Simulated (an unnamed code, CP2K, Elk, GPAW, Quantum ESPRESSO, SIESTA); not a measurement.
## FeAs₂ (P1, 6 atoms in the cell) computed with different codes at matched settings

Self-consistent single point.

```
CELL_PARAMETERS angstrom
      5.24610     0.00000     0.00000
      0.00000     5.96022     0.00000
      0.00000     0.00000     2.87388
ATOMIC_POSITIONS crystal
  Fe 0.00479 0.99521 0.00285
  Fe 0.48401 0.49974 0.49724
  As 0.18626 0.36282 0.98356
  As 0.82684 0.63988 0.00411
  As 0.67441 0.14630 0.49333
  As 0.32370 0.85606 0.51892
```

Shared settings, as the unnamed code writes them: kpoints.mp_grid.grid = 3 3 5; scf.occupations.method = fermi_dirac; scf.occupations.width = 0.01 eV. Potentials and cutoffs stand in the table.

| code | model | pressure (GPa) | largest force (eV/Å) | gap on the mesh (eV) | cutoff |
|---|---|---|---|---|---|
| Elk | PBEsol, all-electron FP-LAPW, Elk's shipped species files, LAPW+lo basis | – | – | 0.374 | rgkmax 7.5 |
| SIESTA | GGA PBEsol, numerical atomic orbitals DZP, PseudoDojo PBEsol standard norm-conserving potentials (rewritten from UPF to PSML) | 3.61 | 2.027 | 0.298 | grid 350 Ry |
| unnamed code | PBEsol, default PAW files made with PBE | -2.46 | 1.782 | 0.383 | 420 eV |
| Quantum ESPRESSO | PBEsol, PSlibrary ultrasoft (PBE) pseudopotentials | -1.25 | 1.876 | 0.402 | 55 Ry |
| CP2K | PBEsol, GPW, DZVP-MOLOPT-SR-GTH basis, GTH-PBE potentials (GTH_POTENTIALS) | 1.04 | 1.915 | 0.388 | grid 600 Ry |
| GPAW | PBEsol, GPAW PAW datasets PBEsol (made by gpaw-setup) | -1.30 | 1.860 | 0.368 | 850 eV |

Size of the force on each atom (eV/Å): Sizes of forces hide their directions.

```tsv
code	Fe1	Fe2	As3	As4	As5	As6
SIESTA	0.964	2.027	1.551	0.751	0.865	0.557
unnamed code	0.835	1.782	1.241	0.496	0.858	0.645
Quantum ESPRESSO	0.880	1.876	1.334	0.520	0.880	0.659
CP2K	0.896	1.915	1.405	0.568	0.821	0.583
GPAW	0.870	1.860	1.349	0.481	0.849	0.636
```

A dash marks a value that a program does not give, or that is left out as unsure.

Gaps are read on the mesh.

The spread over the programs that give each value: pressure within 6.07 GPa; largest force within 0.245 eV/Å; gap on the mesh within 0.104 eV.

SIESTA and CP2K use small atom-centred bases, whose incompleteness enters pressures, forces and empty levels differently from a plane-wave cutoff. Elk treats all electrons, but the usual bases taken here (sphere radii, linearisation, local orbitals, empty states) were not tested for convergence, so the values are no reference for the others. The unnamed code's pressure is given at a fixed set of plane waves, as the other plane-wave codes print theirs; with its correction for the finite basis it is -2.41 GPa. In the pressure, SIESTA (by 4.91), the unnamed code (by 1.16) and CP2K (by 2.34) lie more than 1 GPa from the median of the plane-wave programs. In the force vectors, SIESTA (by 0.360), the unnamed code (by 0.094) and CP2K (by 0.145) lie more than 0.08 eV/Å from the median of the plane-wave programs.

The starting cell comes from a database of computed structures (which also holds hypothetical and non-ambient phases and stackings), without a prior relaxation at this level. Its atoms were displaced at random from the sites of space group no. 58.

Keys are those of the unnamed code.
